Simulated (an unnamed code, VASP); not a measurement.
**Cross-check of AsAu3 between VASP and the unnamed code**

Wanted: the spread between two codes on one cell, functional and k mesh. The cell is generated by rule, not measured, and may not be a known phase. Of the first pair: The two relaxations start from unlike cells of this crystal (the structure described is the unnamed code's start), so only their ends are compared.

Program: the unnamed code. Level of theory: plane waves, with VASP 6.6.1 beside it; PBEsol. Results are calculated unless marked as measured.

### Step 1. The structure

Symmetry: Fm-3m, No. 225, cubic system. Conventional cell: a = 7.506 Å, b = 7.506 Å, c = 7.506 Å, α = 90.00°, β = 90.00°, γ = 90.00°. Nearest to As lie 8 Au at 3.25 Å. Au has 4 As at 3.25 Å and 4 Au at 3.25 Å nearest. Nearest to Au lie 8 Au at 3.25 Å. Farther neighbours are not listed.

### Step 2. The unnamed code: relaxation of cell and atoms, PBEsol, pair 1

Unnamed-code runs on norm-conserving files, of PseudoDojo where its log says so.

The relaxed volume is the usual yardstick between codes: in a stiff, nearly cubic crystal its relative difference is about their pressure difference at one cell divided by the bulk modulus.

File input.yaml:

```yaml
crystal:
  lattice:
    - [0.0, 3.75278, 3.75278]
    - [3.75278, 0.0, 3.75278]
    - [3.75278, 3.75278, 0.0]
  atoms:
    - { symbol: As, position: [0.0, 0.0, 0.0] }
    - { symbol: Au, position: [0.25, 0.25, 0.25] }
    - { symbol: Au, position: [0.75, 0.75, 0.75] }
    - { symbol: Au, position: [0.5, 0.5, 0.5] }
kpoints:
  mp_grid: { grid: [6, 6, 6] }
hamiltonian:
  xc: pbesol
  pseudopotentials: { kind: nc }
scf:
  occupations: { method: gaussian, width: 0.1 }
output:
  forces: true
  stress: true
  eigenvalues: true
relax:
  adjacent_minimum: "off"
  f_tol: 0.05
  max_steps: 80
  cell: { stress_tol: 0.5 }
```

Started as:

```
> dft run input.yaml --threads 4 --pin off --max-ram 7168MiB --backend cpu --events-out ev --progress --plain --runs-dir out
```

Numbers of over 12 decimals in the logs are rounded to 6 here.

Log:

```text
The last accepted step is kept in <dir> (removed where the run ends without a failure and the disk answers)
Engine: dft, aarch64-unknown-linux-gnu
Pseudopotentials: kind: nc
Pseudopotential: As, nc, valence charge 15, recommended cutoff 1142.878222 eV (normal), As.nc.paw (PseudoDojo's, or run here from an input of PseudoDojo's: the run reads no file of this project's for it)
Pseudopotential: Au, nc, valence charge 19, recommended cutoff 1034.032677 eV (normal), Au.nc.paw (PseudoDojo's, or run here from an input of PseudoDojo's: the run reads no file of this project's for it)
Functional definition: PBEsol
  exchange = pbesol_x
  correlation = pbesol_c
Crystal: 4 atoms, lattice volume = 105.703 Å³
Basis set: ecut = 1142.878222 eV, 9377 PW (Γ), exchange–correlation on 120×120×120 points (8 copies of the dense FFT grid, shifted against one another)
Bands: 44, of which v1, the nominal top of the filled ones, is band 36 counted from 1 (35 counted from 0)
Symmetry: 48 space group operations
Space group: Fm-3m (ITA 225), of the structure as read, at distance tolerance 4.7e-5 Å
k-points: 16 of 216
Non-local potential: As, projectors of the file, l = 0: 2, l = 1: 2, l = 2: 2
Non-local potential: Au, projectors of the file, l = 0: 2, l = 1: 2, l = 2: 2, l = 3: 1
Initial density: superposition of atomic densities (chi_scale 0.1, normalization cell, long waves kept (reshape's long-wave potential 0.00 eV rms))
Initial wavefunctions: pseudopotential atomic-orbital guess
Functional: x = pbesol(κ = 0.804, μ = 0.123457), c = pbesol(β = 0.046)
SCF iter   1: F=—  HF=-14915.201216 eV  |F-HF|=—  |Δ(HF+E_count)|=         —  Δρ=7.62e-2  dr2=1.18e1  ethr=3.10e-3  ⟨swp⟩=6.8  Hψ=2653  notcnv=0  defer=6
preconditioner: auto → Kerker (q_TF=auto, 2.559 Å⁻¹)  [metal: Δε(μ)=0.026 eV  Ē_g=6.713 eV  σ=0.100 eV  W_gap=0.14  n_scr=26 (ndim 8)  ℏωp=22.3 eV  f_vac=0.000  D(μ)=6.34/eV (n_scr^D=58)]
SCF iter   2: F=—  HF=-14913.069090 eV  |F-HF|=—  |Δ(HF+E_count)|=    2.13e0  Δρ=1.78e-2  dr2=3.81e-1  ethr=3.10e-3  ⟨swp⟩=3.0  Hψ=1262  notcnv=0  defer=43
preconditioner: auto → Resta (q_TF=auto, 2.559 Å⁻¹)  ε∞=10.4  [insulator: Δε(μ)=0.121 eV  Ē_g=7.257 eV  σ=0.100 eV  W_gap=0.61  n_scr=26 (ndim 8)  ℏωp=22.3 eV  f_vac=0.000  D(μ)=3.76/eV (n_scr^D=26)  ε∞_Penn≈10.4]
SCF iter   3: F=—  HF=-14913.014668 eV  |F-HF|=—  |Δ(HF+E_count)|=   5.44e-2  Δρ=9.16e-3  dr2=7.36e-2  ethr=5.29e-4  ⟨swp⟩=1.3  Hψ=839  notcnv=0  defer=43
SCF iter   4: F=—  HF=-14913.012860 eV  |F-HF|=—  |Δ(HF+E_count)|=   1.81e-3  Δρ=1.90e-3  dr2=3.69e-3  ethr=1.02e-4  ⟨swp⟩=2.6  Hψ=1037  notcnv=0  defer=43
SCF iter   5: F=—  HF=-14913.012982 eV  |F-HF|=—  |Δ(HF+E_count)|=   1.22e-4  Δρ=4.93e-4  dr2=2.44e-4  ethr=5.12e-6  ⟨swp⟩=2.0  Hψ=979  notcnv=0  defer=43
SCF iter   6: F=—  HF=-14913.012990 eV  |F-HF|=—  |Δ(HF+E_count)|=   8.29e-6  Δρ=2.26e-4  dr2=5.00e-5  ethr=3.38e-7  ⟨swp⟩=2.4  Hψ=1209  notcnv=0  defer=43
SCF iter   7: F=—  HF=-14913.013603 eV  |F-HF|=—  |Δ(HF+E_count)|=   6.13e-4  Δρ=5.72e-5  dr2=3.38e-6  ethr=6.94e-8  ⟨swp⟩=2.4  Hψ=1131  notcnv=0  defer=43
SCF iter   8: F=—  HF=-14913.013603 eV  |F-HF|=—  |Δ(HF+E_count)|=   5.36e-7  Δρ=1.47e-5  dr2=1.70e-7  ethr=4.69e-9  ⟨swp⟩=2.1  Hψ=960  notcnv=0  defer=43
SCF iter   9: F=-14913.013603 eV  HF=-14913.013603 eV  |F-HF|=2.08e-9  |Δ(HF+E_count)|=   2.29e-8  Δρ=2.20e-6  dr2=5.09e-9  ethr=1.39e-10  ⟨swp⟩=13.9  Hψ=4065  notcnv=0
SCF 1 converged in 9 iterations: F = -14913.013603 eV  dr2 = 5.09e-9
relax step   1: F+E_penalty+E_count = -14913.01360329 eV  Δ(F+E_penalty+E_count) = +0.000e0 eV  max|allowed force component| = 1.503e-17 eV/Å  Δτ_max = 0.0000 Å  P = -18.889 GPa  Ω = 105.703 Å³  (9 SCF iters, dr2 threshold 1.00e-7 eV, accepted)
[...]
relax step   4: F+E_penalty+E_count = -14916.16455417 eV  Δ(F+E_penalty+E_count) = -1.410e-1 eV  max|allowed force component| = 5.710e-17 eV/Å  Δτ_max = 0.0000 Å  P = +10.529 GPa  Ω = 65.964 Å³  energy of the carried Pulay correction = +2.870e-3 eV  (6 SCF iters, dr2 threshold 4.00e-7 eV, accepted)
[...]
relax step   5: F+E_penalty+E_count = -14916.29870968 eV  Δ(F+E_penalty+E_count) = -1.342e-1 eV  max|allowed force component| = 8.327e-17 eV/Å  Δτ_max = 0.0000 Å  P = -0.042 GPa  Ω = 70.355 Å³  energy of the carried Pulay correction = +2.490e-3 eV  (6 SCF iters, dr2 threshold 4.00e-7 eV, accepted)
[...]
relax step   6: F+E_penalty+E_count = -14916.29681709 eV  Δ(F+E_penalty+E_count) = +1.893e-3 eV  max|allowed force component| = 6.939e-17 eV/Å  Δτ_max = 0.0000 Å  P = -0.043 GPa  Ω = 70.355 Å³  stress off target by 4.29e-2 GPa  SCF on the basis re-selected at this cell (its energy is not comparable with the rows above)  (3 SCF iters)
basis re-selected at this cell: Δ(F+E_penalty+E_count) = +1.893e-3 eV, ΔP = -0.001 GPa vs the last step (what re-selecting the basis moved, of the pressure what is left beyond the Pulay correction that the steps carried, after the strain that the cell walked since its last selection, with what the two solves' SCF thresholds leave and, on support functions, any second-order correction that the steps lacked; it is no measure of the basis error at this ecutwfc). The dense FFT grid was sized anew with the basis: this SCF ran on 54×54×54 points, the steps before it on 60×60×60, so part of this shift can come from that change (see relax.cell in the input reference). [rest of the remark cut]
SCF converged after 3 iterations
Free energy (F): -14916.296817 eV
Harris-Foulkes:  -14916.296817 eV  (|F-HF|=2.50e-9)
Internal energy: -14916.264911 eV  (E = F + TS)
E sigma→0 (E₀):  -14916.280864 eV
Entropy (-TS):   -0.031907 eV (-7.977 meV/atom)
Fermi energy:    18.561432 eV
--- Per-component energies (eV) ---
  E_band       = -873.170042
  E_kinetic    = 5544.371997
  E_local      = -9024.306770  (includes V_loc(G=0)·N_el)
  E_nonlocal   = -1228.152078
  E_hartree    = 2894.869997
  E_xc         = -2690.718297
  E_vxc        = -1954.820513  (∫ρ·V_xc dr)
  E_ewald      = -10412.329761
  E_smearing   = -0.031907  (= −TS)
  E_closure    = 0.000000  (closes the sum)
  Σ components = -14916.296817   (vs F -14916.296817, Δ=0.00e0)
--- Forces (eV/Å), atoms counted from 1 ---
  atom   1  As    -0.00000000     0.00000000    -0.00000000
  atom   2  Au    -0.00000000    -0.00000000    -0.00000000
  atom   3  Au     0.00000000     0.00000000     0.00000000
  atom   4  Au     0.00000000    -0.00000000    -0.00000000
  max |Σ_I F_I| component: 5.55e-17 eV/Å
--- Stress (GPa, compression-positive) ---
       -0.042882       0.000000       0.000000
        0.000000      -0.042882       0.000000
        0.000000       0.000000      -0.042882
  P = ⅓ Tr σ = -0.0429 GPa (-0.429 kbar)
--- Band table (eV; the first three rows and the last of 16) ---
  k-point 0: bands = [... 32 lower, 15.5699, 15.5699, 19.1039, 19.1039, 19.1039, 20.9273, 22.7897, 22.7897, ... 4 higher]
  k-point 1: bands = [... 32 lower, 15.6592, 15.6592, 18.9352, 19.1451, 19.1451, 20.0226, 22.3714, 22.4798, ... 4 higher]
  k-point 2: bands = [... 32 lower, 15.5863, 16.1833, 16.9484, 19.2091, 19.2091, 20.4951, 21.9154, 21.9154, ... 4 higher]
  k-point 15: bands = [... 32 lower, 15.5895, 15.9434, 15.9534, 16.1145, 19.5944, 20.9661, 22.5562, 22.7601, ... 4 higher]
--- Relaxed structure (5 steps of the walk, 5 accepted, 1 SCFs on fresh bases) ---
  F+E_penalty+E_count = -14916.29681709 eV   max|allowed force component| = 6.939e-17 eV/Å   (the final SCF, on the basis selected at the relaxed cell)
  cell:  # Å, volume = 70.3547 Å³
    - [0, 3.276582, 3.276582]
    - [3.276582, 0, 3.276582]
    - [3.276582, 3.276582, 0]
  atoms:
    - { symbol: As, position: [0, 0, 0] }
    - { symbol: Au, position: [0.250000, 0.250000, 0.250000] }
    - { symbol: Au, position: [0.75, 0.75, 0.75] }
    - { symbol: Au, position: [0.500000, 0.500000, 0.500000] }
```

The job ended after 25 s (4 threads of Arm Neoverse V2, shared host).

### Step 3. VASP: relaxation of cell and atoms, PBEsol, pair 1

Its own start cell and the same functional, mesh and smearing now go to VASP, with its own data sets.

Lines of VASP's logs that name or quote its potential files are left out.

File INCAR:

```
SYSTEM = AsAu3
PREC = Accurate
ENCUT = 500
EDIFF = 1E-07
NELM = 120
ISMEAR = 0
SIGMA = 0.1
LREAL = .FALSE.
ALGO = Normal
GGA = PS
NBANDS = 25
LASPH = .TRUE.
LORBIT = 11
LWAVE = .FALSE.
LCHARG = .FALSE.
ISIF = 3
IBRION = 2
NSW = 80
EDIFFG = -0.005
GGA_COMPAT = .FALSE.
NELMIN = 4
KPAR = 2
```

File POSCAR:

```
AsAu3
1.0
    0.0000000000      3.2774438937      3.2774438937
    3.2774438937      0.0000000000      3.2774438937
    3.2774438937      3.2774438937      0.0000000000
As Au
1 3
Direct
    0.0000000000      0.0000000000      0.0000000000
    0.2500000000      0.2500000000      0.2500000000
    0.7500000000      0.7500000000      0.7500000000
    0.5000000000      0.5000000000      0.5000000000
```

File KPOINTS:

```
Automatic mesh
0
Gamma
6 6 6
0 0 0
```

Potentials, in the order of the species: As and Au (PBE family, release 64).

Started as:

```
> mpirun -np 2 vasp_std
```

Log:

```text
[banner, memory and clock lines left out]
running    2 mpi-ranks, on    1 nodes
 distrk:  each k-point on    1 cores,    2 groups
 distr:  one band on    1 cores,    1 groups

 POSCAR found type information on POSCAR AsAu
 POSCAR found :  2 types and       4 ions
|                                                                             |
|               ----> ADVICE to this user running VASP <----                  |
|                                                                             |
|     You enforced a specific xc type in the INCAR file but a different       |
|     [... a line on the potential file left out ...]
|     I HOPE YOU KNOW WHAT YOU ARE DOING!                                     |
|                                                                             |

 LDA part: xc-table for (Slater+PW92), standard interpolation
 POSCAR, INCAR and KPOINTS ok, starting setup
 FFT: planning ... GRIDC
 FFT: planning ... GRID_SOFT
 FFT: planning ... GRID
 WAVECAR not read
 entering main loop
       N       E                     dE             d eps       ncg     rms          rms(c)
DAV:   1     0.205610727636E+03    0.20561E+03   -0.19009E+04   800   0.140E+03
DAV:   2    -0.116619935279E+02   -0.21727E+03   -0.20963E+03   913   0.292E+02
DAV:   3    -0.171754833632E+02   -0.55135E+01   -0.54251E+01   951   0.436E+01
DAV:   4    -0.172131914013E+02   -0.37708E-01   -0.37664E-01   851   0.367E+00
DAV:   5    -0.172134754817E+02   -0.28408E-03   -0.28406E-03   927   0.359E-01    0.147E+01
DAV:   6    -0.160223833835E+02    0.11911E+01   -0.48021E+00   857   0.165E+01    0.108E+01
DAV:   7    -0.159484249421E+02    0.73958E-01   -0.17589E-01   842   0.291E+00    0.593E+00
DAV:   8    -0.159312089177E+02    0.17216E-01   -0.77997E-02   811   0.148E+00    0.685E-01
DAV:   9    -0.159284343247E+02    0.27746E-02   -0.68545E-03   809   0.560E-01    0.225E-01
DAV:  10    -0.159282561783E+02    0.17815E-03   -0.23531E-03   826   0.280E-01    0.427E-02
DAV:  11    -0.159282350852E+02    0.21093E-04   -0.67238E-05   821   0.536E-02    0.192E-02
DAV:  12    -0.159282368772E+02   -0.17919E-05   -0.89247E-06   849   0.138E-02    0.300E-03
DAV:  13    -0.159282370020E+02   -0.12480E-06   -0.18720E-07   686   0.283E-03    0.179E-03
DAV:  14    -0.159282369965E+02    0.55043E-08   -0.28739E-08   418   0.991E-04
   1 F= -.15928237E+02 E0= -.15912526E+02  d E =-.159282E+02
 curvature:   0.00 expect dE= 0.000E+00 dE for cont linesearch  0.000E+00
 trial: gam= 0.00000 g(F)=  0.748E-48 g(S)=  0.504E-04 ort = 0.000E+00 (trialstep = 0.100E+01)
 search vector abs. value=  0.504E-04
 bond charge predicted
       N       E                     dE             d eps       ncg     rms          rms(c)
DAV:   1    -0.159290264721E+02   -0.78947E-03   -0.13299E-02   803   0.924E-01    0.180E-01
DAV:   2    -0.159282622082E+02    0.76426E-03   -0.24927E-03   820   0.404E-01    0.832E-02
DAV:   3    -0.159282331027E+02    0.29106E-04   -0.86689E-05   811   0.533E-02    0.526E-02
DAV:   4    -0.159282311708E+02    0.19319E-05   -0.28136E-05   805   0.251E-02    0.209E-02
DAV:   5    -0.159282323062E+02   -0.11354E-05   -0.19988E-06   816   0.111E-02    0.843E-03
DAV:   6    -0.159282327894E+02   -0.48312E-06   -0.42426E-07   807   0.508E-03    0.958E-04
DAV:   7    -0.159282328214E+02   -0.31999E-07   -0.19404E-08   405   0.930E-04
   2 F= -.15928233E+02 E0= -.15912479E+02  d E =0.417512E-05
 trial-energy change:    0.000004  1 .order    0.000005   -0.000050    0.000060
 step:   0.4652(harm=  0.4560)  dis= 0.00000  next Energy=   -15.928249 (dE=-0.118E-04)
 bond charge predicted
       N       E                     dE             d eps       ncg     rms          rms(c)
DAV:   1    -0.159284775255E+02   -0.24474E-03   -0.38062E-03   802   0.494E-01    0.964E-02
DAV:   2    -0.159282608299E+02    0.21670E-03   -0.70857E-04   818   0.216E-01    0.445E-02
DAV:   3    -0.159282515298E+02    0.93001E-05   -0.24799E-05   810   0.284E-02    0.283E-02
DAV:   4    -0.159282494211E+02    0.21087E-05   -0.79468E-06   803   0.133E-02    0.112E-02
DAV:   5    -0.159282490913E+02    0.32978E-06   -0.57084E-07   757   0.596E-03    0.444E-03
DAV:   6    -0.159282489044E+02    0.18694E-06   -0.11653E-07   415   0.272E-03    0.480E-04
DAV:   7    -0.159282488907E+02    0.13658E-07   -0.86239E-09   403   0.621E-04
   3 F= -.15928249E+02 E0= -.15912518E+02  d E =-.118942E-04
 curvature:  -0.23 expect dE=-0.134E-07 dE for cont linesearch -0.134E-07
 trial: gam= 0.00000 g(F)=  0.818E-47 g(S)=  0.590E-07 ort =-0.172E-05 (trialstep = 0.893E+00)
 search vector abs. value=  0.591E-07
 reached required accuracy - stopping structural energy minimisation
```

Hardware: 2 MPI ranks of Intel Xeon Platinum 8375C at 2.90GHz (Ice Lake), shared host.

OUTCAR, selected parts (step 3):

```text
ion  position               nearest neighbor table
   1  0.000  0.000  0.000-   2 2.84   3 2.84   3 2.84   3 2.84   3 2.84   2 2.84   2 2.84   2 2.84

  LATTYP: Found a face centered cubic cell.
 ALAT       =     6.5548877874

 Subroutine GETGRP returns: Found 48 space group operations
 (whereof 48 operations were pure point group operations)

The static configuration has the point symmetry O_h .

 Found     16 irreducible k-points:

   k-points           NKPTS =     16   k-points in BZ     NKDIM =     16   number of bands    NBANDS=     25

   dimension x,y,z NGX =    36 NGY =   36 NGZ =   36
   dimension x,y,z NGXF=    72 NGYF=   72 NGZF=   72

   ENCUT  =  500.0 eV  36.75 Ry    6.06 a.u.   8.45  8.45  8.45*2*pi/ulx,y,z

   NELECT =      38.0000    total number of electrons

 k-points in reciprocal lattice and weights: Automatic mesh
   0.00000000  0.00000000  0.00000000       0.005
   0.16666667  0.00000000  0.00000000       0.037
   0.33333333  0.00000000  0.00000000       0.037
   0.50000000  0.00000000  0.00000000       0.019
   0.16666667  0.16666667  0.00000000       0.028
   0.33333333  0.16666667  0.00000000       0.111
   0.50000000  0.16666667  0.00000000       0.111
  -0.33333333  0.16666667  0.00000000       0.111
  -0.16666667  0.16666667  0.00000000       0.056
[...]
-0.33333333  0.33333333  0.16666667       0.111
  -0.33333333  0.50000000  0.16666667       0.056

 average (electrostatic) potential at core
       1 -46.7639       2 -64.9634       3 -64.9634       4 -64.7824

 E-fermi :   8.7030

 k-point     1 :       0.0000    0.0000    0.0000
  band No.  band energies     occupation
    ...
     13       5.4480      2.00000
     14       5.6393      2.00000
     15       5.6393      2.00000
     16       5.6970      2.00000
     17       5.6970      2.00000
     18       9.2478      0.00000
     19       9.2478      0.00000
     20       9.2478      0.00000
     21      11.0663      0.00000
     22      12.9254      0.00000
    ...

 k-point     2 :       0.1667    0.0000    0.0000
  band No.  band energies     occupation
    ...
     13       5.2119      2.00000
     14       5.5925      2.00000
     15       5.5925      2.00000
     16       5.7873      2.00000
     17       5.7873      2.00000
     18       9.0734      0.00000
     19       9.2874      0.00000
     20       9.2874      0.00000
     21      10.1664      0.00000
     22      12.5106      0.00000
    ...

 k-point     3 :       0.3333    0.0000    0.0000
  band No.  band energies     occupation
    ...
     14       5.5261      2.00000
     15       5.7162      2.00000
     16       5.7162      2.00000
     17       6.3252      2.00000
     18       7.0869      2.00000
     19       9.3489      0.00000
     20       9.3489      0.00000
     21      10.6410      0.00000
     22      12.0547      0.00000
     23      12.0547      0.00000
    ...

  Total        0.0012765      0.0012765      0.0012765     -0.0000000     -0.0000000      0.0000000
  in kB        0.0290657      0.0290657      0.0290657     -0.0000000     -0.0000000      0.0000000
  external PRESSURE =       0.0290657 kB  Pullay stress =       0.0000000 kB

  energy-cutoff  :      500.00
  volume of cell :       70.37
      direct lattice vectors                 reciprocal lattice vectors
    -0.000000000  3.276757838  3.276757838    -0.152589854  0.152589854  0.152589854
     3.276757838  0.000000000  3.276757838     0.152589854 -0.152589854  0.152589854
     3.276757838  3.276757838  0.000000000     0.152589854  0.152589854 -0.152589854

 POSITION                                       TOTAL-FORCE (eV/Angst)
 -----------------------------------------------------------------------------------
      0.00000      0.00000      0.00000         0.000000     -0.000000      0.000000
      1.63838      1.63838      1.63838         0.000000      0.000000      0.000000
      4.91514      4.91514      4.91514        -0.000000     -0.000000     -0.000000
      3.27676      3.27676      3.27676         0.000000     -0.000000      0.000000
 -----------------------------------------------------------------------------------
    total drift:                                0.000000      0.000000      0.000000

  FREE ENERGIE OF THE ION-ELECTRON SYSTEM (eV)
  ---------------------------------------------------
  free  energy   TOTEN  =       -15.9282488907 eV

  energy  without entropy=      -15.8967866040  energy(sigma->0) =      -15.91251775

 reached required accuracy - stopping structural energy minimisation

 total charge
# of ion       s       p       d       tot
------------------------------------------
    1        1.355   1.166   0.061   2.582
    2        0.567   0.332   8.738   9.637
    3        0.567   0.332   8.738   9.637
    4        0.553   0.345   8.757   9.654
--------------------------------------------------
tot          3.043   2.174  26.293  31.510

[... 3 further parts left out ...]
```

CONTCAR:

```
AsAu3
   1.00000000000000
    -0.0000000000000000    3.2767578384246479    3.2767578384246479
     3.2767578384246479    0.0000000000000000    3.2767578384246479
     3.2767578384246479    3.2767578384246479    0.0000000000000000
  As              Au
     1     3
Direct
     0.0000000000000000    0.0000000000000000    0.0000000000000000
     0.2500000000000000    0.2500000000000000    0.2500000000000000
     0.7500000000000000    0.7500000000000000    0.7500000000000000
     0.5000000000000000    0.5000000000000000    0.5000000000000000
```

The k-mesh is coarse for a metal.

### Step 4. Differences

Known differences besides the potentials themselves: the data sets hold 72 valence electrons in the unnamed code (on norm-conserving files, of PseudoDojo where its log says so) and 38 in VASP; the cutoff is 1142.88 eV in the unnamed code and 500 eV in VASP; the unnamed code adds a Pulay correction to the stress that steers its cell, VASP none. Total energies have different zeros and are not compared.

Both answers:

```
                                         quantity  unnamed  VASP  difference
                                      volume (Å³)   70.35  70.37     -0.02 %
edge a after relaxation, in the typed setting (Å)   4.634  4.634     +0.00 %
```

[end of part 1 of 2]

[Lines on the potential files, build, host, timing and source positions are cut from VASP's logs without a mark.]

[Logs are printed without paths, hosts, clocks, repeated set-up lines and the standing remarks that a program may print on its own settings, such as how far it seeks lower states.]

[Hosts, paths, dates, database ids (printed as entryN), source tags and the programs' standing remarks are cut or masked in the printed files.]

[VASP runs that did not converge can be left out without a line of their own.]
